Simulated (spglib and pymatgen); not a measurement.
Space group P-62m (No. 189); a = 8.223 Å, b = 8.223 Å, c = 3.919 Å, α = 90.00°, β = 90.00°, γ = 120.00°

| atom | site | symmetry | x | y | z |
|---|---|---|---|---|---|
| Er | 3g | m2m | 0.6042 | 0.6042 | 0.5000 |
| Er | 3f | m2m | 0.2341 | 0.2341 | 0.0000 |
| Co | 1b | -62m | 0.0000 | 0.0000 | 0.5000 |
| Te | 2c | -6.. | 0.3333 | 0.6667 | 0.0000 |

Q: How many optical modes are there at Γ, of which symmetry, and which show in IR and Raman spectra?

A: Point group -6m2, 9 atoms in the primitive cell, 27 modes. Γ = 2A1' + 2A2' + 7E' + A1'' + 4A2'' + 2E''. Acoustic: E' + A2''. IR active: 6E' + 3A2''. Raman active: 2A1' + 6E' + 2E''. Silent: 2A2' + A1''. (Labels as in phonopy's character tables, standard setting.)

Coordinates from mp-1079725 of the Materials Project (computed, not measured). By spglib and pymatgen, symprec 0.01 Å.
